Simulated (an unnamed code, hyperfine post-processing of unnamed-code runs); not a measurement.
## NMR shift of metallic Aluminum from a Zeeman field

Aim: the contact shift that conduction electrons give to the nuclei of Aluminum, and how far it is converged.

**The experiment.** The 27Al shift is 1635 ppm, in “Tracking aluminium impurities in single crystals of the heavy-fermion superconductor UBe13” (2018; PMC6045676). The 27Al shift is 1640 ppm, in “Spin and orbital magnetic response in metals: susceptibility and NMR shifts” (2007; arXiv:0707.1531), quoting earlier work. The 27Al shift is 1600 ppm, in “NMR study of thermally activated paramagnetism in metallic low-silica X zeolite filled with sodium atoms” (2012; arXiv:1212.6463), quoting earlier work.

Calculated with the unnamed code; DFT, PBE, plane-wave PAW, default files (PAW set soft_2), collinear spin, scalar-relativistic.

## Step 1: The starting structure

The structure is cubic, space group Fm-3m (No. 225). Conventional cell: a = 4.050 Å, b = 4.050 Å, c = 4.050 Å, α = 90.00°, β = 90.00°, γ = 90.00°. Nearest to Al lie 12 Al at 2.86 Å.

Structure file:

```cif
data_structure
_symmetry_space_group_name_H-M 'Fm-3m'
_symmetry_Int_Tables_number 225
_cell_length_a 4.0496
_cell_length_b 4.0496
_cell_length_c 4.0496
_cell_angle_alpha 90.000
_cell_angle_beta 90.000
_cell_angle_gamma 90.000
_cell_volume 66.41
loop_
_atom_site_label
_atom_site_type_symbol
_atom_site_symmetry_multiplicity
_atom_site_Wyckoff_symbol
_atom_site_fract_x
_atom_site_fract_y
_atom_site_fract_z
_atom_site_occupancy
Al1 Al 4 a 0.00000 0.00000 0.00000 1
```

The cell is an entry of the Crystallography Open Database.

## Step 2: The crystal in a Zeeman field

A field acting on the spins alone polarises the electrons at the Fermi level, and through exchange the cores. The spin density that this leaves at a nucleus gives the contact field (2μ₀/3) μB ρ_s, and its ratio to B is the isotropic contact shift K; the spin-dipolar anisotropy is not included. The field, 300 T, is far above laboratory fields so that the moment stands clear of numerical noise; it splits the spins by 35 meV, against a smearing of 50 meV. The net moment comes from states near the Fermi level, so the mesh must be dense.

Contents of input.yaml:

```yaml
crystal:
  lattice:
    - [0.0, 2.024805, 2.024805]
    - [2.024805, 0.0, 2.024805]
    - [2.024805, 2.024805, 0.0]
  atoms:
    - { symbol: Al, position: [0.0, 0.0, 0.0] }
kpoints:
  mp_grid: { grid: [27, 27, 27] }
scf:
  lower_state_search: "off"
  occupations: { method: fermi_dirac, width: 0.05 }
  convergence: { dr2_threshold: 1.0e-10 }
hamiltonian:
  xc: pbe
output:
  efg: { contact_densities: true, quadrupole_moments_barn: { Al: 0.1466 } }
  forces: true
  dos: { de: 0.02 }
  write_density: true
  write_potential: true
  elf: true
  volumetric_format: npy
magnetization:
  spin_polarized: true
  magnetic_field: 300
```

Run with:

```
dft run input.yaml --threads 2 --pin off --max-ram 4096MiB --backend cpu --events-out ev --progress --plain --runs-dir out
```

Numbers of over 12 decimals in the logs are rounded to 6 here.

The log of the run:

```text
[a pick of lines, long numbers rounded; other set-up, energy and force rows are left out]
Functional definition: PBE
Basis set: ecut = 420 eV, 331 PW (Γ), exchange–correlation on 40×40×40 points (8 copies of the dense FFT grid, shifted against one another)
Symmetry: 48 space group operations
k-points: 560 of 19683
SCF iter   1: F=—  HF=-537.082680 eV  |F-HF|=—  |Δ(HF+E_count)|=         —  Δρ=2.23e-2 (↑2.23e-2 ↓2.12e-2)  dr2=8.72e-2  dr2_m=5.34e-2  M=0.612 μB ∫|m|=0.612 μB  ethr=3.05e-3  ⟨swp⟩=1.0  Hψ=72951  notcnv=0
SCF iter   2: F=—  HF=-537.459777 eV  |F-HF|=—  |Δ(HF+E_count)|=         —  Δρ=1.81e-2 (↑1.77e-2 ↓1.81e-2)  dr2=9.03e-2  dr2_m=2.95e-2  M=0.157 μB ∫|m|=0.157 μB  β_m=0.30  ethr=2.91e-3  ⟨swp⟩=2.0  Hψ=11465  notcnv=0
preconditioner: auto → none  [metal: Δε(μ)=0.006 eV  Ē_g=13.154 eV  σ=0.050 eV  W_gap=0.03  n_scr=0 (ndim 8)  ℏωp=15.8 eV  f_vac=0.000  D(μ)=0.39/eV (n_scr^D=0)]
SCF iter   3: F=—  HF=-537.471189 eV  |F-HF|=—  |Δ(HF+E_count)|=   1.14e-2  Δρ=1.35e-2 (↑1.30e-2 ↓1.35e-2)  dr2=4.33e-2  dr2_m=1.74e-2  M=0.126 μB ∫|m|=0.126 μB  β_m=0.30  ethr=2.91e-3  ⟨swp⟩=1.8  Hψ=8084  notcnv=0
SCF iter   4: F=—  HF=-537.475092 eV  |F-HF|=—  |Δ(HF+E_count)|=   3.90e-3  Δρ=8.26e-3 (↑8.22e-3 ↓8.26e-3)  dr2=5.83e-5  dr2_m=1.03e-2  M=0.096 μB ∫|m|=0.096 μB  β_m=0.30  ethr=1.44e-3  ⟨swp⟩=1.5  Hψ=8360  notcnv=0
SCF iter   5: F=—  HF=-537.486825 eV  |F-HF|=—  |Δ(HF+E_count)|=   1.17e-2  Δρ=6.42e-3 (↑6.37e-3 ↓6.42e-3)  dr2=2.51e-5  dr2_m=6.22e-3  M=0.075 μB ∫|m|=0.075 μB  β_m=0.30  ethr=1.94e-6  ⟨swp⟩=2.0  Hψ=8762  notcnv=0
SCF iter   6: F=—  HF=-537.504523 eV  |F-HF|=—  |Δ(HF+E_count)|=         —  Δρ=2.14e-4 (↑2.14e-4 ↓2.10e-4)  dr2=6.24e-7  dr2_m=6.67e-6  M=0.007 μB ∫|m|=0.007 μB  β_m=1.00  ethr=8.36e-7  ⟨swp⟩=4.9  Hψ=51778  notcnv=0  defer=398
SCF iter   7: F=—  HF=-537.504544 eV  |F-HF|=—  |Δ(HF+E_count)|=   2.09e-5  Δρ=5.69e-5 (↑5.69e-5 ↓5.40e-5)  dr2=2.90e-7  dr2_m=3.93e-7  M=0.008 μB ∫|m|=0.008 μB  β_m=1.00  ethr=2.08e-8  ⟨swp⟩=2.0  Hψ=17347  notcnv=0  defer=395
SCF iter   8: F=—  HF=-537.504545 eV  |F-HF|=—  |Δ(HF+E_count)|=   7.61e-7  Δρ=1.21e-5 (↑1.21e-5 ↓1.20e-5)  dr2=5.06e-10  dr2_m=2.21e-8  M=0.009 μB ∫|m|=0.009 μB  β_m=0.30  ethr=9.67e-9  ⟨swp⟩=1.5  Hψ=7124  notcnv=0  defer=395
SCF iter   9: F=—  HF=-537.504545 eV  |F-HF|=—  |Δ(HF+E_count)|=   6.98e-8  Δρ=8.92e-6 (↑8.92e-6 ↓8.86e-6)  dr2=2.37e-10  dr2_m=1.20e-8  M=0.009 μB ∫|m|=0.009 μB  β_m=0.65  ethr=1.69e-11  ⟨swp⟩=2.0  Hψ=8033  notcnv=0  defer=395
SCF iter  10: F=—  HF=-537.504545 eV  |F-HF|=—  |Δ(HF+E_count)|=   5.79e-8  Δρ=9.27e-7 (↑9.27e-7 ↓9.26e-7)  dr2=1.79e-13  dr2_m=1.31e-10  M=0.009 μB ∫|m|=0.009 μB  β_m=0.82  ethr=7.90e-12  ⟨swp⟩=3.1  Hψ=9512  notcnv=0  defer=395
SCF iter  11: F=-537.504545 eV  HF=-537.504545 eV  |F-HF|=5.48e-11  |Δ(HF+E_count)|=  5.11e-10  Δρ=3.43e-7 (↑3.42e-7 ↓3.43e-7)  dr2=8.65e-15  dr2_m=1.79e-11  M=0.009 μB ∫|m|=0.009 μB  β_m=0.91  ethr=1.00e-12  ⟨swp⟩=6.0  Hψ=21396  notcnv=0
SCF iter  12: F=-537.504545 eV  HF=-537.504545 eV  |F-HF|=3.41e-13  |Δ(HF+E_count)|=  7.15e-11  Δρ=9.22e-9 (↑9.22e-9 ↓9.15e-9)  dr2=3.58e-17  dr2_m=1.28e-14  M=0.009 μB ∫|m|=0.009 μB  ethr=1.00e-12  ⟨swp⟩=2.4  Hψ=19979  notcnv=0
SCF converged after 12 iterations
Magnetization: 0.0089 μB (1.5045 up, 1.4955 down)
Absolute magnetization: 0.0089 μB (∫|ρ↑−ρ↓|, with the PAW one-centre terms)
Per-site moments (μB) at R_I (Å): [(0.0052381, 1.181197)]
Free energy (F): -537.504545 eV
Fermi energy:    7.866665 eV
--- Forces (eV/Å), atoms counted from 1 ---
--- PAW observables at the nuclei: V_zz in 10²¹ V/m², potentials from the cell's mean, atoms counted from 1 ---
  atom   1  Al V_zz =    +0.000000   η = 0.0000   by run symmetry: forbidden   C_q = +0.0000 MHz
            electrostatic potential = -1229.381871 V   contact ρ = 10086.881903 e/Å³   contact ρ_s (e/Å³): all electrons +0.062856, valence +0.062664
--- Band table (eV; the first three rows and the last of 1120) ---
  k-point 0 ↑: bands = ["-3.2273", "20.3452", "20.3452", "20.3452", "21.8921", "21.8921"]
  k-point 1 ↑: bands = ["-3.1902", "19.5396", "20.1966", "20.1966", "22.0980", "22.0980"]
  k-point 2 ↑: bands = ["-3.0789", "18.1539", "19.8860", "19.8860", "22.5333", "22.5763"]
  k-point 559 ↓: bands = ["6.9260", "6.9814", "8.1682", "9.1644", "22.9454", "24.0563"]
```

The job ended after 11 s (2 threads of Arm Neoverse N1, shared host; peak memory 0.39 GiB; 21 s of CPU time).

The moment is 0.00894 μB a cell, a spin susceptibility of 16.6 × 10⁻⁶ emu per mole of atoms. With 7.769 T for 1 e/Å³:

```csv
site,nucleus,contact shift (ppm),from valence states,rest (mostly cores)
Al,27Al,1630,1620,5.0
```

The split depends on the files: semicore shells that they treat as valence count in the first part.

## Step 3: Is the response linear?

The shift is a ratio that holds only while the moment grows in step with the field, so the field is doubled.

Changes to input.yaml since step 2:

```diff
@@ -18,9 +18,4 @@
   forces: true
-  dos: { de: 0.02 }
-  write_density: true
-  write_potential: true
-  elf: true
-  volumetric_format: npy
 magnetization:
   spin_polarized: true
-  magnetic_field: 300
+  magnetic_field: 600
```

The log of the run:

```text
[a pick of lines, long numbers rounded; other set-up, energy and force rows are left out]
[...]
Basis set: ecut = 420 eV, 331 PW (Γ), exchange–correlation on 40×40×40 points (8 copies of the dense FFT grid, shifted against one another)
[... 1 set-up line left out ...]
k-points: 560 of 19683
[...]
SCF converged after 13 iterations
Magnetization: 0.0179 μB (1.5089 up, 1.4911 down)
Absolute magnetization: 0.0179 μB (∫|ρ↑−ρ↓|, with the PAW one-centre terms)
Per-site moments (μB) at R_I (Å): [(0.010462, 1.181197)]
Free energy (F): -537.504777 eV
Fermi energy:    7.867689 eV
--- Forces (eV/Å), atoms counted from 1 ---
[...]
atom   1  Al V_zz =    -0.000000   η = 0.0000   by run symmetry: forbidden   C_q = -0.0000 MHz
[...]
```

It took 9.8 s on 2 threads; peak memory 0.38 GiB; 18 s of CPU time.

The moment goes from 0.00894 to 0.0179 μB, a factor of 2.00, and the shift of Al from 1630 to 1630 ppm. The response is linear on all sites, to 3 % of the larger of shift and valence part or 3 ppm; the largest move is -1 ppm, on Al.

## Step 4: How settled the numbers are

Each row names what differs in the settings from the first run, the PAW files staying the same unless named (PBE, default files (PAW set soft_2), mesh 27×27×27, fermi dirac smearing of 0.05 eV, cutoff 420 eV, 300 T). Shifts in ppm; times on 2 threads of Arm Neoverse N1, shared host.

```csv
run,time,χ_s (10⁻⁶ emu/mol),Al
first run,11 s,16.6,1630
PBEsol,9.3 s,16.8,1690
mesh 20×20×20,5 s,19.7,1890
gaussian 0.05 eV,9 s,16.8,1600
"JTH files, cutoff 570 eV",14 s,16.6,1640
"mesh 28×28×28, volume × 0.960",9.9 s,18.2,1750
```

## Step 5: Against experiment

| nucleus | measured total shift (ppm) | calculated spin part (ppm) |
| --- | --- | --- |
| 27Al | 1635 | 1630 |
| 27Al | 1640 | 1630 |
| 27Al | 1600 | 1630 |

## Step 6: Summary of results

```
27Al contact shift  : 1630 ppm
spin susceptibility : 16.6 × 10⁻⁶ emu per mole of atoms
```

**Reading.** The spin part of the Knight shift is 1630 ppm on Al in the first run. Against the measured 1635 ppm the spin part stands at 100 %, a figure no surer than the sampling error below. Another form of smearing at the same width (gaussian) changes the shift of Al by -1.9 %; it is narrower in effect than Fermi-Dirac smearing, so mesh noise enters. No row of the table has a finer mesh on this cell, so the value may still hold a sampling error; the coarser mesh 20×20×20 differs by +16 % on Al. Another functional changes the shift of Al by +4 % (PBEsol). Other files change the shift of Al by +0.8 % (JTH files, with their own cutoff). Over the rows of this table on the first cell the shift spans 1600 to 1890 ppm on Al. 1 further run of this session (failed, refused or on trial settings) is not shown. The orbital shift is left out.

[Logs are printed without paths, hosts, clocks, repeated set-up lines and the standing remarks that a program may print on its own settings, such as how far it seeks lower states.]

[Hosts, paths, dates, database ids (printed as entryN), source tags and the programs' standing remarks are cut or masked in the printed files.]
